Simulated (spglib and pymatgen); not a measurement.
Space group C2/m (No. 12); a = 8.917 Å, b = 6.066 Å, c = 7.813 Å, α = γ = 90.00°, β = 91.09°

| atom | site | symmetry | x | y | z |
|---|---|---|---|---|---|
| K | 4i | m | 0.3190 | 0.0000 | 0.6262 |
| K | 4i | m | 0.3474 | 0.0000 | 0.1052 |
| Ni | 2a | 2/m | 0.0000 | 0.0000 | 0.0000 |
| Ni | 4i | m | 0.0363 | 0.0000 | 0.3313 |
| O | 8j | 1 | 0.0654 | 0.2001 | 0.1599 |
| O | 4h | 2 | 0.5000 | 0.3016 | 0.5000 |

### Question
Do the factor-group analysis of the Γ-point phonons.

### Answer
Point group 2/m, 13 atoms in the primitive cell, 39 modes. Γ = 10Ag + 8Bg + 8Au + 13Bu. Acoustic: Au + 2Bu. IR active: 7Au + 11Bu. Raman active: 10Ag + 8Bg. Silent: none. (Labels as in phonopy's character tables, standard setting.)

### Question
State what symmetry allows for the dielectric, piezoelectric and elastic tensors.

### Answer
| Item | Value |
|---|---|
| Point group | 2/m |
| Centre of inversion | yes |
| Chiral (Sohncke) group | no |
| Spontaneous polarisation | forbidden |
| Dielectric tensor | 4 independent; non-zero ε11, ε22, ε33, ε13 |
| Piezoelectric tensor | all zero |
| Elastic tensor | 13 independent; non-zero C11, C12, C13, C15, C22, C23, C25, C33, C35, C44, C46, C55, C66 |

(Cartesian frame: b along y, a along x; Voigt indices.)

Structure: Materials Project mp-1104174, relaxed with DFT. (spglib and pymatgen; tolerance 0.01 Å.)
